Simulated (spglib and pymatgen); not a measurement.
```cif
data_Al4Ho4Pt4
_chemical_formula_sum 'Ho4 Al4 Pt4'
_space_group_name_H-M_alt 'Pnma'
_space_group_IT_number 62
_space_group_name_Hall '-P 2ac 2n'
_cell_length_a 6.85665
_cell_length_b 4.38387
_cell_length_c 7.70093
_cell_angle_alpha 90.000
_cell_angle_beta 90.000
_cell_angle_gamma 90.000
loop_
_atom_site_label
_atom_site_type_symbol
_atom_site_symmetry_multiplicity
_atom_site_Wyckoff_symbol
_atom_site_fract_x
_atom_site_fract_y
_atom_site_fract_z
_atom_site_occupancy
Ho1 Ho 4 c 0.02883 0.25000 0.68111 1
Al1 Al 4 c 0.14352 0.25000 0.06365 1
Pt1 Pt 4 c 0.27178 0.25000 0.38260 1
```

Q: How many optical modes are there at Γ, of which symmetry, and which show in IR and Raman spectra?

A: Point group mmm, 12 atoms in the primitive cell, 36 modes. Γ = 6Ag + 3B1g + 6B2g + 3B3g + 3Au + 6B1u + 3B2u + 6B3u. Acoustic: B1u + B2u + B3u. IR active: 5B1u + 2B2u + 5B3u. Raman active: 6Ag + 3B1g + 6B2g + 3B3g. Silent: 3Au. (Labels as in phonopy's character tables, standard setting.)

Q: State what symmetry allows for the dielectric, piezoelectric and elastic tensors.

A: 
| Quantity | Value |
|---|---|
| Point group | mmm |
| Centre of inversion | yes |
| Chiral (Sohncke) group | no |
| Spontaneous polarisation | forbidden |
| Dielectric tensor | 3 independent; non-zero ε11, ε22, ε33 |
| Piezoelectric tensor | all zero |
| Elastic tensor | 9 independent; non-zero C11, C12, C13, C22, C23, C33, C44, C55, C66 |

(Cartesian frame: a along x, b in the xy plane; Voigt indices.)

Coordinates from mp-1103032 of the Materials Project (computed, not measured). Worked out with spglib and pymatgen to 0.01 Å.
